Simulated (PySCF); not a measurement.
Gas-phase reaction: 4 BH + 3 F2 → 2 BH2 + 2 BF3

Computed with PySCF and rigid-rotor harmonic-oscillator thermochemistry at 1 bar. Table values come from the NASA 1993 polynomials. After a fit of one offset per element over all species, the range-separated, M06-2X, PBE0/def2-QZVP and CCSD(T)/def2-TZVPP enthalpies, where run, lie to one side of the table for BH2 (+121 kJ/mol): a fault of the table's entry, another state or a shared error of the levels is possible; this was not checked at source. † marks an energy on the PBE0/def2-TZVP geometry and frequencies; other levels use their own. Open shells (unrestricted): BH2 (multiplicity 2); the rest are closed-shell singlets. For this reaction the table lies outside the span of B3LYP, CCSD(T), M06-2X, MP2, PBE0, r2SCAN, ωB97M-V, ωB97X-V in their largest bases here; which side is off was not settled. The table's entry may be an old estimate for BH, BH2 (not checked at source).

ωB97X-V/def2-TZVP† gives ΔH°(298 K) = -3423.1 kJ.

Question: What does PBE0/def2-TZVP give, and where does the table lie?

Answer: PBE0/def2-TZVP: -3502.7 kJ. Table: -3640.2 kJ.
